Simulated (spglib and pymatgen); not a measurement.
```cif
data_Ni4Si4Y2
_chemical_formula_sum 'Y2 Si4 Ni4'
_space_group_name_H-M_alt 'I4/mmm'
_space_group_IT_number 139
_space_group_name_Hall '-I 4 2'
_cell_length_a 3.94523
_cell_length_b 3.94523
_cell_length_c 9.49837
_cell_angle_alpha 90.000
_cell_angle_beta 90.000
_cell_angle_gamma 90.000
loop_
_atom_site_label
_atom_site_type_symbol
_atom_site_symmetry_multiplicity
_atom_site_Wyckoff_symbol
_atom_site_fract_x
_atom_site_fract_y
_atom_site_fract_z
_atom_site_occupancy
Y1 Y 2 a 0.00000 0.00000 0.00000 1
Si1 Si 4 e 0.00000 0.00000 0.37224 1
Ni1 Ni 4 d 0.00000 0.50000 0.25000 1
```

**Question.** Decompose the zone-centre vibrations into irreducible representations and say which are IR or Raman active.

**Answer.** Point group 4/mmm, 5 atoms in the primitive cell, 15 modes. Γ = A1g + B1g + 2Eg + 3A2u + 3Eu. Acoustic: A2u + Eu. IR active: 2A2u + 2Eu. Raman active: A1g + B1g + 2Eg. Silent: none. (Labels as in phonopy's character tables, standard setting.)

Coordinates from mp-5176 of the Materials Project (computed, not measured). Analysis: spglib and pymatgen, 0.01 Å.
